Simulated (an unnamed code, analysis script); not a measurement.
**CrSBr: non-collinear orders**

Wanted: the lowest arrangement of moments that fits this cell of CrSBr.

Program: the unnamed code. Level of theory: PBE with U = 3.5 eV on Cr d, PAW set soft_2. Results are calculated unless marked as measured.

The experiments to compare with:

“Dynamic Magnetic Crossover at the Origin of the Hidden-Order in van der Waals Antiferromagnet CrSBr” (2022, arxiv:2203.11785) reports for CrSBr, orthorhombic FeOCl-type, by neutron powder diffraction, Rietveld (ground CVT-grown single crystals, 1.8 K): moment (ordered moment per Cr) 3.09 ± 0.01 μB.

Report form: the programs' logs are mostly left out.

### 1. Starting point

It takes space group Pmmn (No. 59, orthorhombic). The conventional cell has a = 3.540 Å, b = 4.755 Å, c = 8.394 Å, α = 90.00°, β = 90.00°, γ = 90.00°. Nearest to Cr lie 4 S at 2.39 to 2.42 Å and 2 Br at 2.51 Å. Nearest to S lie 4 Cr at 2.39 to 2.42 Å. Br has 2 Cr at 2.51 Å nearest. Farther neighbours and most contacts between anions are not listed.

The cell comes from the Materials Project, a database of computed structures, and the real compound, where it exists, may take another one.

The cell of this run holds 12 atoms, 4 of them with a starting moment; values «a cell» refer to the cell of the run in question.

### 2. Two spin channels first

A collinear run comes first: it shows whether moments survive, and how large they are.

Contents of input.yaml:

```yaml
crystal:
  lattice:
    - [-3.54045614, -4.75547185, 0.0]
    - [-3.54045614, 4.75547185, 0.0]
    - [0.0, 0.0, -8.39404235]
  atoms:
    - { symbol: Cr, position: [0.25, 0.25, 0.1212566], spin: 3.0 }
    - { symbol: Cr, position: [0.75, 0.75, 0.1212566], spin: 3.0 }
    - { symbol: Cr, position: [0.25, 0.75, 0.8787434], spin: 3.0 }
    - { symbol: Cr, position: [0.75, 0.25, 0.8787434], spin: 3.0 }
    - { symbol: S, position: [0.0, 0.5, 0.07049857] }
    - { symbol: S, position: [0.5, 0.0, 0.07049857] }
    - { symbol: S, position: [0.5, 0.5, 0.92950143] }
    - { symbol: S, position: [0.0, 0.0, 0.92950143] }
    - { symbol: Br, position: [0.5, 0.5, 0.33404214] }
    - { symbol: Br, position: [0.0, 0.0, 0.33404214] }
    - { symbol: Br, position: [0.0, 0.5, 0.66595786] }
    - { symbol: Br, position: [0.5, 0.0, 0.66595786] }
magnetization:
  spin_polarized: true
kpoints:
  mp_grid: { grid: [4, 4, 4] }
hamiltonian:
  xc: pbe
  hubbard: { sites: [{ species: Cr, l: d, u_eff: 3.5 }] }
scf:
  occupations: { method: fermi_dirac, width: 0.05 }
  max_iter: 120
  convergence: { dr2_threshold: 1.0e-08 }
output:
  write_density: true
  write_potential: true
  elf: true
  volumetric_format: npy
```

On the command line:

```bash
dft run input.yaml --threads 2 --pin off --max-ram 4096MiB --backend cpu --events-out ev --progress --plain --runs-dir out
```

Wall time 63 s (2 threads of Arm Neoverse V2, shared host); peak memory 1.1 GiB.

Spin moment in the atom's sphere by atom:

| atom | spin moment in the atom's sphere (μB) |
| --- | --- |
| Cr1 | 2.94 |
| Cr2 | 2.94 |
| Cr3 | 2.94 |
| Cr4 | 2.94 |
| S5 | -0.22 |
| S6 | -0.22 |
| S7 | -0.22 |
| S8 | -0.22 |
| Br9 | -0.07 |
| Br10 | -0.07 |
| Br11 | -0.07 |
| Br12 | -0.07 |

Tables count atoms from 1; parts of the log count from 0.

The run ends ferromagnetic on the main sites, with smaller opposed moments on others, with a net moment of 12 μB a cell. Only this order was typed.

Spin density in the ac plane at fractional y = 0.000, with atoms of S and Br within 0.2 Å of it.

Values in e/Å³, 22 rows by 16 columns, each cell a mean:
```
-0.045 -0.075 -0.048 -0.011  0.005  0.002 -0.017 -0.041 -0.047 -0.030 -0.006  0.005  0.000 -0.025 -0.067 -0.065
-0.002 -0.059 -0.046 -0.007  0.016  0.022  0.012 -0.003 -0.007  0.003  0.018  0.022  0.007 -0.023 -0.061 -0.034
-0.046 -0.050 -0.026  0.002  0.023  0.031  0.022  0.009  0.006  0.015  0.028  0.029  0.014 -0.010 -0.040 -0.051
-0.037 -0.027 -0.009  0.006  0.019  0.022  0.013  0.002 -0.001  0.007  0.018  0.022  0.014  0.000 -0.017 -0.033
-0.013 -0.008 -0.001  0.005  0.009  0.007 -0.005 -0.021 -0.026 -0.013  0.002  0.009  0.008  0.002 -0.005 -0.011
-0.003 -0.002  0.000  0.002  0.002 -0.002 -0.018 -0.040 -0.047 -0.030 -0.009  0.001  0.003  0.002 -0.001 -0.003
-0.001  0.000  0.000  0.001  0.000 -0.003 -0.010 -0.013 -0.013 -0.013 -0.006 -0.001  0.001  0.001  0.000 -0.001
 0.000  0.000  0.000  0.000  0.000  0.000  0.000  0.000 -0.001  0.000  0.000  0.000  0.000  0.000  0.000  0.000
 0.000  0.000  0.000  0.000  0.000  0.000 -0.005 -0.017 -0.023 -0.010 -0.002  0.000  0.000  0.000  0.000  0.000
-0.001 -0.001  0.000  0.000  0.000 -0.001 -0.006 -0.014 -0.018 -0.010 -0.003  0.000  0.000  0.000  0.000 -0.001
-0.003 -0.002 -0.001  0.000  0.000 -0.001 -0.003 -0.005 -0.006 -0.004 -0.002  0.000  0.000  0.000 -0.002 -0.003
-0.012 -0.007 -0.002  0.000  0.000  0.000 -0.001 -0.001 -0.002 -0.001  0.000  0.000  0.000 -0.001 -0.004 -0.010
-0.023 -0.012 -0.003  0.000  0.000  0.000  0.000  0.000  0.000  0.000  0.000  0.000  0.000 -0.001 -0.006 -0.018
-0.014 -0.005  0.000  0.000  0.000  0.000  0.000  0.000  0.000  0.000  0.000  0.000  0.000  0.000 -0.001 -0.009
 0.002 -0.002 -0.002  0.000  0.000  0.000  0.000  0.000  0.000  0.000  0.000  0.000  0.000 -0.001 -0.003  0.000
-0.036 -0.026 -0.009 -0.001  0.001  0.001  0.000 -0.001 -0.002 -0.001  0.000  0.001  0.001 -0.004 -0.016 -0.032
-0.041 -0.024 -0.005  0.004  0.005  0.002 -0.002 -0.006 -0.007 -0.004  0.000  0.004  0.005  0.001 -0.012 -0.033
-0.011 -0.002  0.010  0.015  0.011  0.002 -0.010 -0.021 -0.024 -0.016 -0.004  0.006  0.014  0.014  0.005 -0.007
 0.005  0.013  0.025  0.027  0.015 -0.004 -0.029 -0.046 -0.049 -0.040 -0.017  0.005  0.022  0.028  0.020  0.008
 0.002  0.011  0.025  0.027  0.011 -0.017 -0.052 -0.042 -0.023 -0.055 -0.037 -0.003  0.021  0.028  0.019  0.005
-0.025 -0.011  0.006  0.013  0.003 -0.027 -0.067 -0.043 -0.010 -0.067 -0.050 -0.010  0.010  0.012 -0.001 -0.019
-0.073 -0.055 -0.022 -0.002 -0.001 -0.019 -0.056 -0.078 -0.076 -0.072 -0.037 -0.008  0.001 -0.009 -0.037 -0.066
```
Columns run along a (5.9 Å), rows up along c (8.4 Å). Atoms in or near the plane, at fractional coordinates: S at (0.50, 0.07), S at (0.00, 0.93), Br at (0.00, 0.33), Br at (0.50, 0.67).

Valence density in the ac plane at fractional y = 0.000, with atoms of S and Br within 0.2 Å of it. It is the smooth field of the valence electrons, not physical close to the nuclei.

Values in e/Å³, 22 rows by 16 columns, each cell a mean:
```
0.7 1.0 0.7 0.3 0.2 0.2 0.4 0.7 0.7 0.6 0.3 0.2 0.2 0.5 0.9 0.9
0.3 1.0 0.8 0.3 0.2 0.1 0.2 0.3 0.3 0.2 0.2 0.1 0.2 0.5 1.0 0.7
1.0 1.0 0.6 0.3 0.1 0.1 0.1 0.2 0.2 0.1 0.1 0.1 0.2 0.4 0.8 1.1
0.7 0.6 0.3 0.2 0.1 0.1 0.2 0.2 0.2 0.2 0.1 0.1 0.1 0.2 0.4 0.7
0.2 0.2 0.1 0.1 0.1 0.2 0.4 0.6 0.7 0.5 0.3 0.1 0.1 0.1 0.1 0.2
0.1 0.1 0.0 0.1 0.1 0.4 0.8 1.0 1.0 1.0 0.6 0.2 0.1 0.0 0.0 0.1
0.0 0.0 0.0 0.0 0.2 0.5 1.1 0.7 0.4 1.0 0.8 0.3 0.1 0.0 0.0 0.0
0.0 0.0 0.0 0.0 0.2 0.5 1.1 0.7 0.4 1.0 0.9 0.3 0.1 0.0 0.0 0.0
0.0 0.0 0.0 0.0 0.1 0.4 0.9 1.1 1.0 1.1 0.6 0.2 0.1 0.0 0.0 0.0
0.0 0.0 0.0 0.0 0.1 0.2 0.4 0.6 0.7 0.5 0.3 0.1 0.0 0.0 0.0 0.0
0.1 0.1 0.0 0.0 0.0 0.1 0.1 0.2 0.2 0.2 0.1 0.0 0.0 0.0 0.1 0.1
0.4 0.3 0.2 0.1 0.0 0.0 0.0 0.0 0.0 0.0 0.0 0.0 0.0 0.1 0.2 0.4
1.0 0.8 0.4 0.2 0.0 0.0 0.0 0.0 0.0 0.0 0.0 0.0 0.1 0.3 0.6 1.0
0.7 1.1 0.8 0.3 0.1 0.0 0.0 0.0 0.0 0.0 0.0 0.0 0.1 0.5 1.0 0.9
0.3 1.0 0.9 0.3 0.1 0.0 0.0 0.0 0.0 0.0 0.0 0.0 0.2 0.6 1.1 0.6
0.8 1.1 0.7 0.3 0.1 0.0 0.0 0.0 0.0 0.0 0.0 0.1 0.1 0.5 1.0 1.0
0.9 0.7 0.4 0.2 0.1 0.1 0.1 0.1 0.1 0.1 0.1 0.1 0.1 0.3 0.6 0.9
0.4 0.3 0.2 0.1 0.1 0.1 0.3 0.4 0.5 0.3 0.2 0.1 0.1 0.2 0.3 0.4
0.2 0.2 0.1 0.1 0.1 0.3 0.6 0.9 1.0 0.8 0.5 0.2 0.1 0.1 0.1 0.2
0.2 0.2 0.1 0.1 0.2 0.5 1.0 0.9 0.7 1.1 0.7 0.3 0.1 0.1 0.1 0.2
0.5 0.4 0.2 0.2 0.2 0.5 1.0 0.7 0.3 1.0 0.8 0.3 0.2 0.2 0.3 0.4
1.0 0.8 0.5 0.2 0.2 0.4 0.8 1.1 1.1 1.0 0.6 0.3 0.2 0.3 0.6 1.0
```
Columns run along a (5.9 Å), rows up along c (8.4 Å). Atoms in or near the plane, at fractional coordinates: S at (0.50, 0.07), S at (0.00, 0.93), Br at (0.00, 0.33), Br at (0.50, 0.67).

ELF in the ac plane at fractional y = 0.000, with atoms of S and Br within 0.2 Å of it. It is the smooth field of the valence electrons, not physical close to the nuclei.

Ten even steps from '_' (0.00) to '@' (0.88), each cell a mean:
```
::##%%++::==##@@@@%%**::::##%%==
__**@@**::..--++++==::..--%%%%::
**@@@@**................--%%@@%%
@@@@%%==....--====--::..::**@@@@
%%##==....++##%%%%%%**--..::**%%
==::....==%%@@##**%%@@**::__..--
______..**@@%%..__++@@%%==______
______::##@@%%..__==@@%%++______
______..**@@@@##++@@@@%%==______
..______--##@@@@@@@@%%++..____..
**++::____--**%%%%##++..__..==**
@@@@##--____..--==::____..++%%@@
@@@@@@##::______________++%%@@@@
..**@@%%==____________::##@@@@--
__==@@%%==____________::##@@%%..
::##@@##--____......__..++%%@@==
%%@@%%==....--****++::..::**%%%%
****==::..==%%@@@@@@**::..--++**
::::....::##@@@@@@@@@@++......::
--::....--%%@@++::##@@**::..::--
%%##==..--%%%%::__**@@**::::++##
%%@@##--::**%%##**%%%%==::++%%@@
```
Columns run along a (5.9 Å), rows up along c (8.4 Å). Atoms in or near the plane, at fractional coordinates: S at (0.50, 0.07), S at (0.00, 0.93), Br at (0.00, 0.33), Br at (0.50, 0.67).

The runs on spinors take the mesh 4×4×3.

Signs and angles in the names of the patterns follow the order of the magnetic atoms in the input, which need not be their order in space.

In the spinor runs that follow the search for lower states is off.

### 3. Start: ferro

The parallel pattern comes first.

Contents of input.yaml:

```yaml
crystal:
  lattice:
    - [-3.54045614, -4.75547185, 0.0]
    - [-3.54045614, 4.75547185, 0.0]
    - [0.0, 0.0, -8.39404235]
  atoms:
    - { symbol: Cr, position: [0.25, 0.25, 0.1212566], spin: 2.94, spin_axis: [0.0, 0.0, 1.0] }
    - { symbol: Cr, position: [0.75, 0.75, 0.1212566], spin: 2.94, spin_axis: [0.0, 0.0, 1.0] }
    - { symbol: Cr, position: [0.25, 0.75, 0.8787434], spin: 2.94, spin_axis: [0.0, 0.0, 1.0] }
    - { symbol: Cr, position: [0.75, 0.25, 0.8787434], spin: 2.94, spin_axis: [0.0, 0.0, 1.0] }
    - { symbol: S, position: [0.0, 0.5, 0.07049857] }
    - { symbol: S, position: [0.5, 0.0, 0.07049857] }
    - { symbol: S, position: [0.5, 0.5, 0.92950143] }
    - { symbol: S, position: [0.0, 0.0, 0.92950143] }
    - { symbol: Br, position: [0.5, 0.5, 0.33404214] }
    - { symbol: Br, position: [0.0, 0.0, 0.33404214] }
    - { symbol: Br, position: [0.0, 0.5, 0.66595786] }
    - { symbol: Br, position: [0.5, 0.0, 0.66595786] }
kpoints:
  mp_grid: { grid: [4, 4, 3] }
hamiltonian:
  xc: pbe
  hubbard: { sites: [{ species: Cr, l: d, u_eff: 3.5 }] }
scf:
  occupations: { method: fermi_dirac, width: 0.05 }
  max_iter: 120
  convergence: { dr2_threshold: 1.0e-08 }
  lower_state_search: "off"
basis:
  ecutwfc: 420.0
magnetization:
  noncollinear: true
```

Elapsed: 2 min, on 2 threads; peak memory 1.7 GiB; 4 min of CPU time.

It ends ferromagnetic; the largest site carries 2.94 μB.

Spin moment in the atom's sphere by atom:

| atom | x (μB) | y (μB) | z (μB) | size |
| --- | --- | --- | --- | --- |
| Cr1 | 0.00 | 0.00 | 2.94 | 2.94 |
| Cr2 | 0.00 | 0.00 | 2.94 | 2.94 |
| Cr3 | 0.00 | 0.00 | 2.94 | 2.94 |
| Cr4 | 0.00 | 0.00 | 2.94 | 2.94 |
| S5 | 0.00 | 0.00 | -0.22 | 0.22 |
| S6 | 0.00 | 0.00 | -0.22 | 0.22 |
| S7 | 0.00 | 0.00 | -0.22 | 0.22 |
| S8 | 0.00 | 0.00 | -0.22 | 0.22 |
| Br9 | 0.00 | 0.00 | -0.07 | 0.07 |
| Br10 | 0.00 | 0.00 | -0.07 | 0.07 |
| Br11 | 0.00 | 0.00 | -0.07 | 0.07 |
| Br12 | 0.00 | 0.00 | -0.07 | 0.07 |

### 4. Start: random 1

Random directions favour no pattern, so the moments can find one that was not thought of.

input.yaml, the sections that differ from step 3:

```yaml
crystal:
  lattice:
    - [-3.54045614, -4.75547185, 0.0]
    - [-3.54045614, 4.75547185, 0.0]
    - [0.0, 0.0, -8.39404235]
  atoms:
    - { symbol: Cr, position: [0.25, 0.25, 0.1212566], spin: 2.94, spin_axis: [-0.118303, 0.89069, 0.438949] }
    - { symbol: Cr, position: [0.75, 0.75, 0.1212566], spin: 2.94, spin_axis: [-0.362438, -0.268229, -0.892576] }
    - { symbol: Cr, position: [0.25, 0.75, 0.8787434], spin: 2.94, spin_axis: [-0.229838, -0.972447, 0.03901] }
    - { symbol: Cr, position: [0.75, 0.25, 0.8787434], spin: 2.94, spin_axis: [0.856416, 0.360537, 0.369547] }
    - { symbol: S, position: [0.0, 0.5, 0.07049857] }
    - { symbol: S, position: [0.5, 0.0, 0.07049857] }
    - { symbol: S, position: [0.5, 0.5, 0.92950143] }
    - { symbol: S, position: [0.0, 0.0, 0.92950143] }
    - { symbol: Br, position: [0.5, 0.5, 0.33404214] }
    - { symbol: Br, position: [0.0, 0.0, 0.33404214] }
    - { symbol: Br, position: [0.0, 0.5, 0.66595786] }
    - { symbol: Br, position: [0.5, 0.0, 0.66595786] }
output:
  write_density: true
  write_potential: true
  elf: true
  volumetric_format: npy
# kpoints, hamiltonian, scf, basis, magnetization: as in step 3
```

Wall time 27 min (2 threads); peak memory 3.2 GiB.

The run was cut off at the time left to it in the session, and no result is taken from it.

### 5. Start: collinear ++--

input.yaml, the sections that differ from step 4:

```yaml
crystal:
  lattice:
    - [-3.54045614, -4.75547185, 0.0]
    - [-3.54045614, 4.75547185, 0.0]
    - [0.0, 0.0, -8.39404235]
  atoms:
    - { symbol: Cr, position: [0.25, 0.25, 0.1212566], spin: 2.94, spin_axis: [0.0, 0.0, 1.0] }
    - { symbol: Cr, position: [0.75, 0.75, 0.1212566], spin: 2.94, spin_axis: [0.0, 0.0, 1.0] }
    - { symbol: Cr, position: [0.25, 0.75, 0.8787434], spin: 2.94, spin_axis: [0.0, 0.0, -1.0] }
    - { symbol: Cr, position: [0.75, 0.25, 0.8787434], spin: 2.94, spin_axis: [0.0, 0.0, -1.0] }
    - { symbol: S, position: [0.0, 0.5, 0.07049857] }
    - { symbol: S, position: [0.5, 0.0, 0.07049857] }
    - { symbol: S, position: [0.5, 0.5, 0.92950143] }
    - { symbol: S, position: [0.0, 0.0, 0.92950143] }
    - { symbol: Br, position: [0.5, 0.5, 0.33404214] }
    - { symbol: Br, position: [0.0, 0.0, 0.33404214] }
    - { symbol: Br, position: [0.0, 0.5, 0.66595786] }
    - { symbol: Br, position: [0.5, 0.0, 0.66595786] }
# kpoints, hamiltonian, scf, basis, magnetization: as in step 4
# output: removed
```

Run time: 2.4 min. Hardware: 2 threads; peak memory 1.8 GiB.

It ends antiferromagnetic; the largest site carries 2.89 μB.

(Part 1 of 2 ends here.)

[Logs and program files are shortened in this print: banners, set-up blocks, solver, clock and traceback lines can be left out without a mark of their own.]

[Logs are printed without paths, hosts, clocks, repeated set-up lines and the standing remarks that a program may print on its own settings, such as how far it seeks lower states.]

[Hosts, paths, dates, database ids (printed as entryN), source tags and the programs' standing remarks are cut or masked in the printed files.]
